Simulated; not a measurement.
CHNO, SMILES `N#CO` (charge 0, multiplicity 1).

Cartesian coordinates (Å):
```xyz
4

N      1.5875     0.1308    -0.3177
C      0.4742    -0.0940    -0.1206
O     -0.7561    -0.4144     0.0997
H     -1.3056     0.3776     0.1664
```
Charge 0, multiplicity 1.

Q: Give the natural occupations of the active orbitals, the CASSCF energy and the corrected energy for frozen-core fic-MRCISD+Q@CASSCF(14e,12o)/cc-pVTZ // PBE0-D3(BJ)/def2-TZVP.

A: 
The natural occupations comes out as 1.99, 1.99, 1.98, 1.98, 1.98, 1.95, 1.94, 0.06, 0.06, 0.03, 0.02, 0.01. The CASSCF energy is -167.9772 Ha, the corrected energy is -168.3894 Ha and the weight of the reference is 0.922.
